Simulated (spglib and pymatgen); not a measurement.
Space group I4mm (No. 107); a = b = 4.436 Å, c = 10.111 Å, α = β = γ = 90.00°

```tsv
atom	site	symmetry	x	y	z
Ba	2a	4mm	0.0000	0.0000	0.6014
Si	2a	4mm	0.0000	0.0000	0.9940
Si	4b	2mm.	0.0000	0.5000	0.3563
Pt	2a	4mm	0.0000	0.0000	0.2508
```

Question: Generate every atomic position in the conventional cell.

Answer: 10 atoms, in fractional coordinates:

| atom | x | y | z |
|---|---|---|---|
| Ba | 0.0000 | 0.0000 | 0.6014 |
| Ba | 0.5000 | 0.5000 | 0.1014 |
| Si | 0.0000 | 0.0000 | 0.9940 |
| Si | 0.5000 | 0.5000 | 0.4940 |
| Si | 0.0000 | 0.5000 | 0.3563 |
| Si | 0.0000 | 0.5000 | 0.8563 |
| Si | 0.5000 | 0.0000 | 0.3563 |
| Si | 0.5000 | 0.0000 | 0.8563 |
| Pt | 0.0000 | 0.0000 | 0.2508 |
| Pt | 0.5000 | 0.5000 | 0.7508 |

The structure is the DFT-relaxed one (GGA, GGA+U or r2SCAN) of Materials Project entry mp-1069809. Worked out with spglib and pymatgen to 0.01 Å.
